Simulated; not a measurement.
# Ba3PN (model cell, started as antiperovskite): following an unstable mode

Aim: this structure of Ba3PN (model cell, started as antiperovskite) is to be tested for unstable modes, and one is followed downhill.

Main program and level: unnamed code; DFT PBEsol, scalar-relativistic, plane waves, PAW; PAW set soft_1.

The structure was built from a prototype and need not be the compound's stable phase.

## Step 1: Set-up

It takes space group Pm-3m (No. 221, cubic). The conventional cell has a = 5.312 Å, b = 5.312 Å, c = 5.312 Å, α = 90.00°, β = 90.00°, γ = 90.00°. P has 12 Ba at 3.76 Å nearest. Nearest to N lie 6 Ba at 2.66 Å. Nearest to Ba lie 2 N at 2.66 Å and 8 Ba at 3.76 Å and 4 P at 3.76 Å. Farther neighbours and most contacts between anions are not listed.

## Step 2: The dispersion

The cell comes from relaxations at this level that are not shown. Stability and thermal properties need the whole zone. Linear response on a 2×2×2 q mesh gives force constants as far as a supercell of that size would.

The input, input.yaml:

```yaml
crystal:
  lattice:
    - [5.3115276496, 0.0, 0.0]
    - [0.0, 5.3115276496, 0.0]
    - [0.0, 0.0, 5.3115276496]
  atoms:
    - { symbol: P, position: [0.0, 0.0, 0.0] }
    - { symbol: "N", position: [0.5, 0.5, 0.5] }
    - { symbol: Ba, position: [0.5, 0.5, 0.0] }
    - { symbol: Ba, position: [0.5, 0.0, 0.5] }
    - { symbol: Ba, position: [0.0, 0.5, 0.5] }
kpoints:
  mp_grid: { grid: [8, 8, 8] }
hamiltonian:
  xc: pbesol
  pseudopotentials: { kind: paw, paw: { folder: soft_1 }, xc_functional: pbe }
scf:
  occupations: { method: methfessel_paxton, width: 0.2 }
output:
  eigenvalues: true
phonons:
  method: dfpt
  qmesh: [2, 2, 2]
  temperatures: { t_max: 1000, t_step: 50 }
  qpath:
    path:
      - [[0.0, 0.0, 0.0], [0.0, 0.5, 0.0], [0.5, 0.5, 0.0], [0.0, 0.0, 0.0], [0.5, 0.5, 0.5], [0.0, 0.5, 0.0]]
      - [[0.5, 0.5, 0.5], [0.5, 0.5, 0.0]]
    npoints: 10
```

Run with:

```console
> dft run input.yaml --threads 4 --pin off --max-ram 16384MiB --backend cpu --events-out ev --progress --plain --runs-dir out
```

Numbers of over 12 decimals in the logs are rounded to 6 here.

Log:

```text
Engine: dft, aarch64-unknown-linux-gnu
Pseudopotentials: kind: paw
Pseudopotential: P, paw, valence charge 5, recommended cutoff 420 eV (normal), soft_1/P.paw
Pseudopotential: N, paw, valence charge 5, recommended cutoff 420 eV (normal), soft_1/N.paw
Pseudopotential: Ba, paw, valence charge 10, recommended cutoff 420 eV (normal), soft_1/Ba.paw
Functional definition: PBEsol
  exchange = pbesol_x
  correlation = pbesol_c
Crystal: 5 atoms, lattice volume = 149.851 Å³
Basis set: ecut = 420 eV, 2945 PW (Γ), exchange–correlation on 72×72×72 points (8 copies of the dense FFT grid, shifted against one another)
Bands: 25, of which v1, the nominal top of the filled ones, is band 20 counted from 1 (19 counted from 0)
Symmetry: 48 space group operations
k-points: 35 of 512
Non-local potential: P, projectors of the file, l = 0: 2, l = 1: 2, l = 2: 1
Non-local potential: N, projectors of the file, l = 0: 2, l = 1: 2, l = 2: 1
Non-local potential: Ba, projectors of the file, l = 0: 3, l = 1: 2, l = 2: 2, l = 3: 2
PAW form: soft (Blöchl's): semilocal exchange-correlation on the pseudo side does not see the compensation charge
PAW frozen core: P, regenerated for the run's functional, and the local potential with it (the file was generated under x = pbe(κ = 0.804, μ = 0.219515), c = pbe(β = 0.066725))
PAW frozen core: N, regenerated for the run's functional, and the local potential with it (the file was generated under x = pbe(κ = 0.804, μ = 0.219515), c = pbe(β = 0.066725))
PAW frozen core: Ba, regenerated for the run's functional, and the local potential with it (the file was generated under x = pbe(κ = 0.804, μ = 0.219515), c = pbe(β = 0.066725))
PAW one-centre angular grid: P, 110 points (default); XC on 64 Gauss nodes
PAW one-centre angular grid: N, 110 points (default); XC on 64 Gauss nodes
PAW one-centre angular grid: Ba, 194 points (default); XC on 64 Gauss nodes
Initial density: superposition of atomic densities (chi_scale 0.1, normalization cell, long waves kept (reshape's long-wave potential 0.00 eV rms))
Initial wavefunctions: pseudopotential atomic-orbital guess
Functional: x = pbesol(κ = 0.804, μ = 0.123457), c = pbesol(β = 0.046)
SCF iter   1: F=—  HF=-18710.704558 eV  |F-HF|=—  |Δ(HF+E_count)|=         —  Δρ=2.30e-2  dr2=1.98e0  ethr=3.10e-3  ⟨swp⟩=9.3  Hψ=10738  notcnv=0
automatic band count: the SCF goes on with 30 bands, as 25 were too few: the levels above may hold too much charge
preconditioner: auto → Resta (q_TF=auto, 2.189 Å⁻¹)  ε∞=3.3  [insulator: Δε(μ)=0.269 eV  Ē_g=11.606 eV  σ=0.200 eV  W_gap=0.73  n_scr=26 (ndim 8)  ℏωp=17.7 eV  f_vac=0.000  D(μ)=0.07/eV (n_scr^D=0)  ε∞_Penn≈3.3]
SCF iter   2: F=—  HF=-18710.340832 eV  |F-HF|=—  |Δ(HF+E_count)|=   3.64e-1  S|Δr|=    0.00e0  Δρ=1.73e-2  dr2=4.41e-1  ethr=3.10e-3  ⟨swp⟩=2.1  Hψ=1765  notcnv=0  defer=110
preconditioner: auto → Kerker (q_TF=auto, 2.189 Å⁻¹)  [metal: Δε(μ)=0.118 eV  Ē_g=11.468 eV  σ=0.200 eV  W_gap=0.46  n_scr=26 (ndim 8)  ℏωp=17.7 eV  f_vac=0.000  D(μ)=0.15/eV (n_scr^D=0)]
SCF iter   3: F=—  HF=-18710.275488 eV  |F-HF|=—  |Δ(HF+E_count)|=   6.53e-2  S|Δr|=    0.00e0  Δρ=7.36e-3  dr2=1.55e-1  ethr=1.10e-3  ⟨swp⟩=2.0  Hψ=1460  notcnv=0  defer=110
SCF iter   4: F=—  HF=-18710.253933 eV  |F-HF|=—  |Δ(HF+E_count)|=   2.16e-2  S|Δr|=    0.00e0  Δρ=2.00e-3  dr2=1.10e-2  ethr=3.87e-4  ⟨swp⟩=2.2  Hψ=1577  notcnv=0  defer=110
SCF iter   5: F=—  HF=-18710.253629 eV  |F-HF|=—  |Δ(HF+E_count)|=   3.04e-4  S|Δr|=    0.00e0  Δρ=4.55e-4  dr2=5.81e-4  ethr=2.74e-5  ⟨swp⟩=2.3  Hψ=1493  notcnv=0  defer=109
SCF iter   6: F=—  HF=-18710.253727 eV  |F-HF|=—  |Δ(HF+E_count)|=   9.74e-5  S|Δr|=    0.00e0  Δρ=1.36e-4  dr2=4.60e-5  ethr=1.45e-6  ⟨swp⟩=3.0  Hψ=1605  notcnv=0  defer=109
SCF iter   7: F=—  HF=-18710.253740 eV  |F-HF|=—  |Δ(HF+E_count)|=   1.37e-5  S|Δr|=    0.00e0  Δρ=3.17e-5  dr2=2.86e-6  ethr=1.15e-7  ⟨swp⟩=2.0  Hψ=1149  notcnv=0  defer=109
SCF iter   8: F=—  HF=-18710.253739 eV  |F-HF|=—  |Δ(HF+E_count)|=   1.70e-6  S|Δr|=    0.00e0  Δρ=6.67e-6  dr2=7.91e-8  ethr=7.15e-9  ⟨swp⟩=2.1  Hψ=1185  notcnv=0  defer=109
SCF iter   9: F=—  HF=-18710.253739 eV  |F-HF|=—  |Δ(HF+E_count)|=   5.13e-9  S|Δr|=    0.00e0  Δρ=1.32e-6  dr2=4.17e-9  ethr=1.98e-10  ⟨swp⟩=2.5  Hψ=1388  notcnv=0  defer=109
SCF iter  10: F=—  HF=-18710.253739 eV  |F-HF|=—  |Δ(HF+E_count)|=  3.97e-10  S|Δr|=    0.00e0  Δρ=2.37e-7  dr2=1.43e-10  ethr=1.04e-11  ⟨swp⟩=2.4  Hψ=1400  notcnv=0  defer=109
SCF iter  11: F=-18710.253739 eV  HF=-18710.253739 eV  |F-HF|=7.28e-12  |Δ(HF+E_count)|=  3.64e-12  S|Δr|=    0.00e0  Δρ=5.42e-8  dr2=7.02e-12  ethr=1.00e-12  ⟨swp⟩=14.7  Hψ=7371  notcnv=0
SCF 1 converged in 11 iterations: F = -18710.253739 eV  dr2 = 7.02e-12
  greatest PAW one-centre occupation: 0.956 electrons in one spin orbital (limit 2), on the Ba atom at site 4 (counted from 0), in its partial waves of l = 0
Initial density: read from a saved state, or passed on in memory by an earlier SCF of this step, an earlier step, the calling program or the single point that the run made first
iter 1 solved again at ethr=2.55e-6 eV; its pass at ethr=3.10e-3 eV (dr2=1.02e-3 eV) is discarded
SCF iter   1: F=—  HF=-18710.253736 eV  |F-HF|=—  |Δ(HF+E_count)|=         —  Δρ=2.63e-6  dr2=1.10e-8  ethr=2.55e-6  ⟨swp⟩=3.4  Hψ=6921  notcnv=0
eigensolver tolerance schedule: the retry pair's looser diagonalisation over-reported the residual by 93004.64 of it (diagonalisation noise at an unbounded share of the residual, at the tolerance the schedule requests for it); recorded, not acted on — ethr = c·dr2/N_el stays at c = 1.0e-1
preconditioner: auto → Kerker (q_TF=auto, 2.189 Å⁻¹)  [metal: Δε(μ)=0.084 eV  Ē_g=10.406 eV  σ=0.200 eV  W_gap=0.34  n_scr=26 (ndim 8)  ℏωp=17.7 eV  f_vac=0.000  D(μ)=0.45/eV (n_scr^D=0)]
SCF iter   2: F=—  HF=-18710.253739 eV  |F-HF|=—  |Δ(HF+E_count)|=   2.30e-6  S|Δr|=    0.00e0  Δρ=1.25e-6  dr2=2.73e-9  ethr=2.74e-11  ⟨swp⟩=4.1  Hψ=2512  notcnv=0
SCF iter   3: F=—  HF=-18710.253739 eV  |F-HF|=—  |Δ(HF+E_count)|=  4.98e-10  S|Δr|=    0.00e0  Δρ=8.33e-7  dr2=1.15e-9  ethr=6.83e-12  ⟨swp⟩=1.0  Hψ=875  notcnv=0
SCF iter   4: F=—  HF=-18710.253739 eV  |F-HF|=—  |Δ(HF+E_count)|=  2.15e-10  S|Δr|=    0.00e0  Δρ=5.70e-7  dr2=5.36e-10  ethr=2.88e-12  ⟨swp⟩=1.0  Hψ=876  notcnv=0
SCF iter   5: F=—  HF=-18710.253739 eV  |F-HF|=—  |Δ(HF+E_count)|=  9.09e-11  S|Δr|=    0.00e0  Δρ=3.94e-7  dr2=2.54e-10  ethr=1.34e-12  ⟨swp⟩=1.0  Hψ=875  notcnv=0
SCF iter   6: F=—  HF=-18710.253739 eV  |F-HF|=—  |Δ(HF+E_count)|=  5.09e-11  S|Δr|=    0.00e0  Δρ=2.42e-7  dr2=9.76e-11  ethr=1.00e-12  ⟨swp⟩=1.0  Hψ=875  notcnv=0
SCF iter   7: F=—  HF=-18710.253739 eV  |F-HF|=—  |Δ(HF+E_count)|=  1.09e-11  S|Δr|=    0.00e0  Δρ=1.94e-7  dr2=6.26e-11  ethr=1.00e-12  ⟨swp⟩=1.0  Hψ=875  notcnv=0
SCF iter   8: F=-18710.253739 eV  HF=-18710.253739 eV  |F-HF|=3.64e-12  |Δ(HF+E_count)|=  2.18e-11  S|Δr|=    0.00e0  Δρ=3.51e-8  dr2=2.28e-12  ethr=1.00e-12  ⟨swp⟩=2.2  Hψ=2699  notcnv=0
SCF 2 converged in 8 iterations: F = -18710.253739 eV  dr2 = 2.28e-12
NSCF: frozen V_eff on 35 k-points
NSCF: frozen V_eff on 125 k-points
DFPT response loops at q = (0, 0, 0) (fractional): preconditioner auto → Kerker (q_TF=auto, 2.189 Å⁻¹) (partly filled bands, converged f_vac=0.000); β = 1.00, the filter's whole step (`scf.mixing.beta` (0.50) is not read by the response loops under this deck's `scf.mixing.preconditioner`; to damp them name `kerker` or `kerker_dos`, under which they read `scf.mixing.beta`, and type it under 1.00, their step now; both keys bind the ground state too); Broyden in place of MSR1
NSCF: frozen V_eff on 250 k-points
DFPT response loops at q = (0, 0, -0.5) (fractional): mixed as the last ones told, above
NSCF: frozen V_eff on 250 k-points
DFPT response loops at q = (0, -0.5, -0.5) (fractional): mixed as the last ones told, above
NSCF: frozen V_eff on 250 k-points
DFPT response loops at q = (-0.5, -0.5, -0.5) (fractional): mixed as the last ones told, above
SCF converged after 11 iterations
Stability not checked: this state was not tested for a lower state beside it, because cold or Methfessel-Paxton smearing, or corrected tetrahedra, fill the levels in a way that the test cannot read (fill_not_monotonic; see scf.lower_state_search)
Free energy (F): -18710.253739 eV
Harris-Foulkes:  -18710.253739 eV  (|F-HF|=7.28e-12)
Internal energy: -18710.258411 eV  (E = F + TS)
E sigma→0 (E₀):  -18710.254907 eV
Entropy (-TS):   0.004672 eV (0.934 meV/atom)
Fermi energy:    8.750875 eV
Step filling:    the computed levels leave a gap of 0.0000 eV = 0.0 smearing widths at the electron count; against every level under it full and every level over it empty, smearing changes F+E_penalty+E_count by +1.579 meV and its σ→0 estimate by +0.411 meV
--- Per-component energies (eV) ---
  E_band       = -108.401640
  E_kinetic    = 673.301499
  E_local      = -1280.234136  (includes V_loc(G=0)·N_el)
  E_nonlocal   = 352.478881
  E_hartree    = 411.541051
  E_xc         = -720.484690
  E_vxc        = -520.487321  (∫ρ·V_xc dr)
  E_paw        = -15997.282180  (= ΣΔE_a)
  E_vpaw       = -156.543419  (= ΣTr[D̂ρ^β])
  E_aug_tail   = 0.000776  (compensation charges beyond the density's cutoff)
  E_ewald      = -2150.108120
  E_core_change = 0.528508  (= ΣΔE_core)
  E_smearing   = 0.004672  (= −TS)
  E_closure    = 0.000000  (closes the sum)
  Σ components = -18710.253739   (vs F -18710.253739, Δ=0.00e0)
--- Band table (eV; the first three rows and the last of 35) ---
  k-point 0: bands = [... 16 lower, 7.9492, 8.6628, 8.6628, 8.7738, 8.7738, 8.7738, 9.1038, 9.1038, ... 6 higher]
  k-point 1: bands = [... 16 lower, 7.8137, 8.4236, 8.6899, 8.6899, 8.8164, 8.9548, 9.1563, 9.4438, ... 6 higher]
  k-point 2: bands = [... 16 lower, 7.5865, 7.6918, 8.5970, 8.5970, 9.2483, 9.3023, 9.4240, 10.1452, ... 6 higher]
  k-point 34: bands = [... 16 lower, 6.0864, 7.6815, 7.6815, 7.6815, 10.4037, 10.4037, 10.4037, 10.4273, ... 6 higher]
--- Phonons (Γ-DFPT): 4 representative perturbations + reference (Σ response iterations 12) ---
  ASR residual: 3.703e-5 → 0.000e0 eV/Å²; symmetrization residual: 3.331e-6 eV/Å²
  ASR residual per site (eV/Å²): 1.05e-6 3.70e-5 1.70e-5 1.70e-5 1.70e-5
  Γ frequencies (cm⁻¹): -226.57 -226.57 -226.57 -59.26 -59.26 -59.26 0.00 0.00 0.00 34.21 34.21 34.21 124.50 124.50 124.50
--- Phonons (arbitrary-q DFPT): 4 irreducible q on the 2×2×2 mesh ---
  q = [0.0000, 0.0000, 0.0000] (star 1, of the zone-centre solve; hermiticity 1.25e-6, symmetrization 9.87e-14): -226.57 -226.57 -226.57 -59.26 -59.26 -59.26 0.00 0.00 0.00 34.21 34.21 34.21 124.50 124.50 124.50
  q = [0.0000, 0.0000, -0.5000] (star 3, 9 solved perturbations in 975 linear systems a pass and spin channel, the states on 125 of 512 k-point pairs; hermiticity 7.14e-7, symmetrization 2.14e-8): -118.35 -118.35 -31.51 10.22 10.22 46.52 46.52 75.34 75.34 79.42 110.04 113.17 113.17 162.10 353.58
  q = [0.0000, -0.5000, -0.5000] (star 3, 9 solved perturbations in 975 linear systems a pass and spin channel, the states on 125 of 512 k-point pairs; hermiticity 6.11e-7, symmetrization 1.60e-8): -52.81 -30.34 -30.34 25.84 25.84 87.40 87.75 88.57 102.87 112.47 112.47 152.41 161.87 351.80 351.80
  q = [-0.5000, -0.5000, -0.5000] (star 1, 4 solved perturbations in 350 linear systems a pass and spin channel, the states on 125 of 512 k-point pairs; hermiticity 1.23e-7, symmetrization 3.86e-9): -52.74 -52.74 -52.74 33.52 33.52 33.52 87.70 87.70 111.79 111.79 111.79 178.55 375.85 375.85 375.85
  sum rule: each row above includes the acoustic sum rule's correction from the zone centre's row sums; it moved no ω² by more than (0.85 cm⁻¹)²
  mesh force constants: q→R imaginary residual 6.30e-18; ASR residual 3.703e-5 → 0.000e0 eV/Å²; symmetrization residual 6.217e-15 eV/Å²
  interpolated dispersion: 62 rows × 15 modes
  density of states and harmonic sums: on the 12×12×12 q-mesh, interpolated from the force constants of a 2×2×2 supercell (no non-analytic term)
  largest difference from the sums on the solved wave vectors: F 1.78e-1 eV, S 1.94e-4 and C_V 5.23e-5 eV/K
  zero-point energy: 0.087237 eV/cell   skipped modes (ω ≤ 0): 333, of them read as no rigid motion or as one in doubt: 330 (3.932e0 modes/cell left out, lowest -226.57 cm⁻¹)   left out of the sums: 2.62e-1 of the cell's modes: C_V's classical limit lies that fraction below 3 k_B per atom; for a crystal, a wire or a layer, F and S can be off by more, and a phonons.interpolated_qmesh denser along its periods is the remedy for the sampling
```

It took 4 min on 4 threads of Arm Neoverse V2, shared host; peak memory 1.6 GiB.

Numbers from this step:

| Quantity | Value |
| --- | --- |
| volume per atom | 29.97 Å³ |
| gap on the k-mesh | 0 eV |
| sum-rule residual before enforcement | 3.70e-5 eV/Å² |
| lowest frequency on the path | -226.6 cm⁻¹ |
| point group | m-3m |
| highest frequency on the path or at a solved wavevector | 375.9 cm⁻¹ |
| highest optical mode at the zone centre (no LO-TO term) | 124.5 cm⁻¹ |
| lowest optical zone-centre mode | -226.6 cm⁻¹ |
| lowest mode on the q mesh (acoustic modes at Γ apart) | -226.6 cm⁻¹ |

Frequencies (cm⁻¹) solved at each irreducible wavevector; negative means imaginary. Frequencies by wavevector, by row:

| q in reciprocal lattice units | star | mode 1 | mode 2 | mode 3 | mode 4 | mode 13 | mode 14 | mode 15 |
| --- | --- | --- | --- | --- | --- | --- | --- | --- |
| 0 0 0 | 1 | -226.6 | -226.6 | -226.6 | -59.3 | 124.5 | 124.5 | 124.5 |
| 0 0 -0.5 | 3 | -118.3 | -118.3 | -31.5 | 10.2 | 113.2 | 162.1 | 353.6 |
| 0 -0.5 -0.5 | 3 | -52.8 | -30.3 | -30.3 | 25.8 | 161.9 | 351.8 | 351.8 |
| -0.5 -0.5 -0.5 | 1 | -52.7 | -52.7 | -52.7 | 33.5 | 375.9 | 375.9 | 375.9 |

Interpolated from a 2×2×2 q mesh. Phonon branches along the path, in cm⁻¹:

```csv
point,branch 1,branch 2,branch 3,branch 4,branch 12,branch 13,branch 14,branch 15
Γ,-227,-227,-227,-59,34,124,124,124
halfway,-179,-179,-49,-49,120,120,138,196
X,-118,-118,-32,10,113,113,162,354
halfway,-60,-51,-45,21,125,154,245,352
M,-53,-30,-30,26,152,162,352,352
halfway,-123,-55,-40,-38,119,143,220,224
Γ,-227,-227,-227,-59,34,124,124,124
halfway,-55,-41,-41,26,152,243,243,246
R,-53,-53,-53,34,179,376,376,376
halfway,-53,-46,-32,11,162,263,268,358
X,-118,-118,-32,10,113,113,162,354
jump to R,-53,-53,-53,34,179,376,376,376
halfway,-53,-44,-44,34,171,286,364,364
M,-53,-30,-30,26,152,162,352,352
```

Symmetry leaves 4 wavevectors to solve. The lowest mode among them, the acoustic zeros apart, lies at Γ and is imaginary, 226.6i cm⁻¹, so the energy falls along it.

## Step 3: The mode frozen in, largest atomic shift 0 Å

The mode followed lies at Γ with frequency 226.6i cm⁻¹ and is 3-fold degenerate, the softest among the wavevectors solved. At small amplitude the distorted cell has space group no. 160 by a symmetry search on the positions. The undistorted cell that holds it gives the zero of energy on the same k mesh.

input.yaml, the sections that differ from step 2:

```yaml
output:
  forces: true
  stress: true
  eigenvalues: true
# crystal, kpoints, hamiltonian, scf: as in step 2
# phonons: removed
```

Log:

```text
[...]
Crystal: 5 atoms, lattice volume = 149.851 Å³
Basis set: ecut = 420 eV, 2945 PW (Γ), exchange–correlation on 72×72×72 points (8 copies of the dense FFT grid, shifted against one another)
Bands: 25, of which v1, the nominal top of the filled ones, is band 20 counted from 1 (19 counted from 0)
Symmetry: 48 space group operations
[...]
k-points: 35 of 512
[...]
k-point 0: bands = [... 16 lower, 7.9493, 8.6629, 8.6629, 8.7739, 8.7739, 8.7739, 9.1038, 9.1038, ... 6 higher]
  k-point 1: bands = [... 16 lower, 7.8137, 8.4237, 8.6900, 8.6900, 8.8164, 8.9548, 9.1563, 9.4438, ... 6 higher]
  k-point 2: bands = [... 16 lower, 7.5866, 7.6918, 8.5970, 8.5970, 9.2484, 9.3023, 9.4241, 10.1452, ... 6 higher]
  k-point 34: bands = [... 16 lower, 6.0864, 7.6815, 7.6815, 7.6815, 10.4037, 10.4037, 10.4037, 10.4273, ... 6 higher]
[key lines of the parts left out:]
SCF converged after 8 iterations
Free energy (F): -18710.253739 eV
Fermi energy:    8.750930 eV
P = ⅓ Tr σ = -0.0091 GPa (-0.091 kbar)
```

Wall time 2.8 s (4 threads); peak memory 0.5 GiB; 10 s of CPU time.

Numbers from this step:

```
pressure                         : -0.009146 GPa
energy from the undistorted cell : 0 meV/atom
```

The run ends at a pressure of -0.01 GPa.

## Step 4: The mode frozen in, largest atomic shift 0.32 Å

The atoms are moved along the unstable eigenvector, the largest shift by 0.32 Å, with the cell fixed.

input.yaml, the sections that differ from step 3:

```yaml
crystal:
  lattice:
    - [5.3115276496, 0.0, 0.0]
    - [0.0, 5.3115276496, 0.0]
    - [0.0, 0.0, 5.3115276496]
  atoms:
    - { symbol: P, position: [-0.0018454436, 0.0018454436, 0.0018454436] }
    - { symbol: "N", position: [0.4652167703, 0.5347832297, 0.5347832297] }
    - { symbol: Ba, position: [0.5017096882, 0.4982903118, -0.0005446585] }
    - { symbol: Ba, position: [0.5017096882, -0.0005446585, 0.4982903118] }
    - { symbol: Ba, position: [0.0005446585, 0.4982903118, 0.4982903118] }
# kpoints, hamiltonian, scf, output: as in step 3
```

Log:

```text
[...]
Crystal: 5 atoms, lattice volume = 149.851 Å³
Basis set: ecut = 420 eV, 2945 PW (Γ), exchange–correlation on 72×72×72 points (8 copies of the dense FFT grid, shifted against one another)
Bands: 25, of which v1, the nominal top of the filled ones, is band 20 counted from 1 (19 counted from 0)
Symmetry: 6 space group operations
[...]
k-points: 65 of 512 (time reversal used)
[...]
k-point 0: bands = [... 16 lower, 7.9677, 8.0001, 8.2560, 8.2560, 8.6912, 8.6912, 9.4036, 9.4422, ... 1 higher]
  k-point 1: bands = [... 16 lower, 7.8118, 7.9616, 8.1752, 8.3184, 8.8433, 8.9785, 9.4529, 9.6558, ... 1 higher]
  k-point 2: bands = [... 16 lower, 7.5893, 7.6975, 8.0609, 8.3393, 9.2732, 9.4459, 9.5976, 10.2314, ... 1 higher]
  k-point 64: bands = [... 16 lower, 6.0768, 7.7094, 7.7094, 7.7210, 10.3052, 10.3052, 10.4060, 10.5411, ... 1 higher]
[key lines of the parts left out:]
SCF converged after 8 iterations
Free energy (F): -18710.308577 eV
Fermi energy:    8.404518 eV
P = ⅓ Tr σ = -0.3406 GPa (-3.406 kbar)
```

The job ended after 5.6 s (4 threads; peak memory 0.5 GiB).

This step gave:

* pressure: -0.3406 GPa
* gap on the k-mesh: 0.3519 eV
* energy from the undistorted cell: -11.11 meV/atom

The energy, extrapolated to zero smearing, is -11.11 meV/atom against the undistorted cell.

The run ends at a pressure of -0.34 GPa, with forces up to 0.21 eV/Å.

## Step 5: Energy along the mode, all amplitudes (two of the runs are shown above)

An imaginary frequency means negative curvature, so the energy should fall and then rise again as anharmonic terms take over.

Numbers from this step:

```
depth at the lowest point sampled  : 11.11 meV/atom
largest atomic shift at that point : 0.32 Å
```

Table of energy from the parent by largest atomic shift:

```
largest atomic shift (Å)  energy from the parent (meV/atom)
                   0.000                                  0
                   0.040                             -0.447
                   0.080                              -1.70
                   0.140                              -4.54
                   0.220                              -8.53
                   0.320                              -11.1
                   0.450                              -6.58
                   0.600                               13.0
```

Displacement at unit largest shift by atom:

```csv
atom,x (Å),y (Å),z (Å),size
P1,-0.031,0.031,0.031,0.054
N2,-0.577,0.577,0.577,0.999
Ba3,0.028,-0.028,-0.009,0.041
Ba4,0.028,-0.009,-0.028,0.041
Ba5,0.009,-0.028,-0.028,0.041
```

The lowest of the steps tried is at 0.32 Å, 11.1 meV/atom below the parent; the bottom of the well need not coincide with a step.

[end of part 1 of 3]

[Logs are printed without paths, hosts, clocks, repeated set-up lines and the standing remarks that a program may print on its own settings, such as how far it seeks lower states.]

[Hosts, paths, dates, database ids (printed as entryN), source tags and the programs' standing remarks are cut or masked in the printed files.]
